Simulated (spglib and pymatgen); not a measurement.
## Ce(YS2)3: one structure

```
CELL_PARAMETERS angstrom
     11.08874     0.00000     0.00000
      0.00000     3.99007     0.00000
     -3.61870     0.00000    10.77533
ATOMIC_POSITIONS crystal
  Ce 0.04930 0.75000 0.19350
  Ce 0.95070 0.25000 0.80650
  Y  0.68010 0.75000 0.00090
  Y  0.31990 0.25000 0.99910
  Y  0.16080 0.75000 0.58660
  Y  0.83920 0.25000 0.41340
  Y  0.44130 0.75000 0.33300
  Y  0.55870 0.25000 0.66700
  S  0.39450 0.75000 0.55850
  S  0.60550 0.25000 0.44150
  S  0.80610 0.75000 0.25050
  S  0.19390 0.25000 0.74950
  S  0.47860 0.75000 0.11220
  S  0.52140 0.25000 0.88780
  S  0.11830 0.75000 0.96420
  S  0.88170 0.25000 0.03580
  S  0.73480 0.75000 0.77170
  S  0.26520 0.25000 0.22830
  S  0.91740 0.75000 0.59350
  S  0.08260 0.25000 0.40650
```

**Question.** Give it as an XYZ file.

**Answer.** 
```xyz
20
Lattice="11.0887 0.0000 0.0000 0.0000 3.9901 0.0000 -3.6187 0.0000 10.7753" Properties=species:S:1:pos:R:3 pbc="T T T"
Ce    -0.1535     2.9926     2.0850
Ce     7.6236     0.9975     8.6903
Y      7.5382     2.9926     0.0097
Y     -0.0682     0.9975    10.7656
Y     -0.3397     2.9926     6.3208
Y      7.8097     0.9975     4.4545
Y      3.6884     2.9926     3.5882
Y      3.7816     0.9975     7.1871
S      2.3535     2.9926     6.0180
S      5.1166     0.9975     4.7573
S      8.0321     2.9926     2.6992
S     -0.5621     0.9975     8.0761
S      4.9011     2.9926     1.2090
S      2.5690     0.9975     9.5663
S     -2.1774     2.9926    10.3896
S      9.6474     0.9975     0.3858
S      5.3555     2.9926     8.3153
S      2.1146     0.9975     2.4600
S      8.0251     2.9926     6.3952
S     -0.5551     0.9975     4.3802
```

The structure is the DFT-relaxed one (GGA, GGA+U or r2SCAN) of Materials Project entry mp-1006324. Analysis: spglib and pymatgen, 0.01 Å.
